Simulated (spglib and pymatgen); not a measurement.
# K₂BiPCO₇ in P2₁/m

```cif
data_C2Bi2K4O14P2
_chemical_formula_sum 'K4 Bi2 P2 C2 O14'
_space_group_name_H-M_alt 'P21/m'
_space_group_IT_number 11
_space_group_name_Hall '-P 2yb'
_cell_length_a 5.89233
_cell_length_b 7.28144
_cell_length_c 9.90634
_cell_angle_alpha 90.000
_cell_angle_beta 94.395
_cell_angle_gamma 90.000
loop_
_atom_site_label
_atom_site_type_symbol
_atom_site_symmetry_multiplicity
_atom_site_Wyckoff_symbol
_atom_site_fract_x
_atom_site_fract_y
_atom_site_fract_z
_atom_site_occupancy
K1 K 4 f 0.24730 0.51270 0.22220 1
Bi1 Bi 2 e 0.78840 0.25000 0.38000 1
P1 P 2 e 0.28240 0.25000 0.58180 1
C1 C 2 e 0.72270 0.25000 0.09830 1
O1 O 2 e 0.29170 0.75000 0.02810 1
O2 O 2 e 0.92370 0.25000 0.17060 1
O3 O 2 e 0.54490 0.25000 0.17200 1
O4 O 4 f 0.19710 0.07650 0.65540 1
O5 O 2 e 0.18020 0.25000 0.42910 1
O6 O 2 e 0.54560 0.25000 0.58080 1
```

Question: Decompose the zone-centre vibrations into irreducible representations and say which are IR or Raman active.

Answer: Point group 2/m, 24 atoms in the primitive cell, 72 modes. Γ = 22Ag + 14Bg + 14Au + 22Bu. Acoustic: Au + 2Bu. IR active: 13Au + 20Bu. Raman active: 22Ag + 14Bg. Silent: none. (Labels as in phonopy's character tables, standard setting.)

Question: Can this crystal be polar, piezoelectric or chiral, and how many independent tensor components has it?

Answer: 
```
Quantity                                                                                                    Result
------------------------  ----------------------------------------------------------------------------------------
Point group                                                                                                    2/m
Centre of inversion                                                                                            yes
Chiral (Sohncke) group                                                                                          no
Spontaneous polarisation                                                                                 forbidden
Dielectric tensor                                                       4 independent; non-zero ε11, ε22, ε33, ε13
Piezoelectric tensor                                                                                      all zero
Elastic tensor            13 independent; non-zero C11, C12, C13, C15, C22, C23, C25, C33, C35, C44, C46, C55, C66
```

(Cartesian frame: b along y, a along x; Voigt indices.)

Coordinates from mp-772808 of the Materials Project (computed, not measured). (spglib and pymatgen; tolerance 0.01 Å.)
